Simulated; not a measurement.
## Habitual settings against a tight run: ZnPd4 (P1, 5 atoms in the cell)

Self-consistent single point.

```yaml
crystal:
  lattice:
    - [1.41373, 0.81622, 10.95874]
    - [-1.41373, 0.81622, 10.95874]
    - [0.00000, -1.63244, 10.95874]
  atoms:
    - { symbol: Zn, position: [0.00945, 0.99445, 0.99762] }
    - { symbol: Pd, position: [0.60750, 0.59368, 0.61358] }
    - { symbol: Pd, position: [0.38366, 0.39260, 0.40927] }
    - { symbol: Pd, position: [0.20511, 0.20864, 0.18927] }
    - { symbol: Pd, position: [0.79428, 0.81062, 0.79027] }
```

Level of theory: LDA (PW92), PAW files made with PBE (plane waves).

Base settings: basis.ecutwfc = 30.9 Ry; kpoints.mp_grid.grid = 7 7 7; hamiltonian.xc = lda; hamiltonian.pseudopotentials = {kind: paw} (the program's default PAW files); scf.occupations.method = fermi_dirac; scf.occupations.width = 0.0073 Ry.

Tight run (finer mesh or higher cutoff; not a proven limit): basis.ecutwfc: 30.9 Ry → 43.4 Ry; kpoints.mp_grid.grid: 7 7 7 → 10 10 10; scf.convergence.dr2_threshold: default (1e-07 eV) → 1e-09 eV. It gave Fermi level (on the code's own zero) 16.80 eV; pressure -14.34 GPa; largest force (vector length) 0.166 eV/Å.

Quick runs, as changes from the base:
- A: the base itself
- B: kpoints.mp_grid.grid: 7 7 7 → 4 4 4; scf.convergence.dr2_threshold: default (1e-07 eV) → 0.001 eV
- C: basis.ecutwfc: 30.9 Ry → 21.7 Ry; kpoints.mp_grid.grid: 7 7 7 → 8 8 8; scf.convergence.dr2_threshold: default (1e-07 eV) → 0.001 eV
- D: basis.ecutwfc: 30.9 Ry → 18.4 Ry; kpoints.mp_grid.grid: 7 7 7 → 6 6 6; scf.convergence.dr2_threshold: default (1e-07 eV) → 0.0001 eV
- E: basis.ecutwfc: 30.9 Ry → 15.4 Ry; kpoints.mp_grid.grid: 7 7 7 → 2 2 2; hamiltonian.xc: lda → pbesol; scf.convergence.dr2_threshold: default (1e-07 eV) → 0.001 eV [PBEsol]
- F: basis.ecutwfc: 30.9 Ry → 24.6 Ry; kpoints.mp_grid.grid: 7 7 7 → 6 6 6; hamiltonian.xc: lda → pbesol; scf.occupations.method: fermi_dirac → cold; scf.occupations.width: 0.0073 Ry → 0.0367 Ry; scf.convergence.dr2_threshold: default (1e-07 eV) → 0.001 eV [PBEsol]

Energies are extrapolated to zero smearing width, which holds to low order in the width alone.

Dashes: time of B, D, E, F, under 30 s; energy of E, F, another energy zero.

† marks runs with another functional, U, potentials or spin treatment: their distance from the tight run is not a convergence error alone.

The count of work is k-points × plane waves × bands × iterations; it is no time. Core times come from one kind of shared machine and are given to one figure; runs under 30 s give none.

Pressures in the table are the program's without its Pulay estimate, at a fixed set of plane waves; the tight run's value above holds the estimate.

The starting cell comes from a database of computed structures (which also holds hypothetical and non-ambient phases and stackings), without a prior relaxation at this level. Its atoms were displaced at random from the sites of space group no. 166. Spin polarisation is off. In the base run, with a pressure of about -14 GPa the cell is away from its equilibrium volume at this level.

| run | energy less tight (meV/atom) | pressure less tight (GPa) | largest miss in a force vector (eV/Å) | count of work / tight | core time / tight (rough) |
|---|---|---|---|---|---|
| A | 3.1 | 0.12 | 0.052 | 0.18 | 0.2 |
| B | -40.5 | -0.34 | 0.129 | 0.025 | – |
| C | 186.8 | -17.97 | 0.059 | 0.10 | 0.2 |
| D | 1347.8 | -96.69 | 0.152 | 0.036 | – |
| E† | – | -310.83 | 1.065 | 0.0022 | – |
| F† | – | 1.48 | 0.077 | 0.054 | – |

Among the runs at the tight run's level, the energy misses run from 3.1 to 1347.8 meV/atom.

Keys are those of the program.
